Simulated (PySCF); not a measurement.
Gas-phase reaction: 3 C3H4 (allene) + 3 C2H6 ⇌ 5 C3H6 (cyclic)

Computed with PySCF and rigid-rotor harmonic-oscillator thermochemistry at 1 bar. The comparison is the NASA 1993 polynomial table, which mixes measured and estimated data. † marks an energy on the PBE0/def2-TZVP geometry and frequencies. MP2 freezes the core. All species are closed-shell singlets. MP2 isn't extrapolated to the basis-set limit.

PBE0/def2-QZVP† gives ΔH°(298 K) = -105.7 kJ.

**Question.** What does MP2/def2-SVP† give, and where does the table lie?

**Answer.** MP2/def2-SVP†: -135.5 kJ. Table: -54.7 kJ.
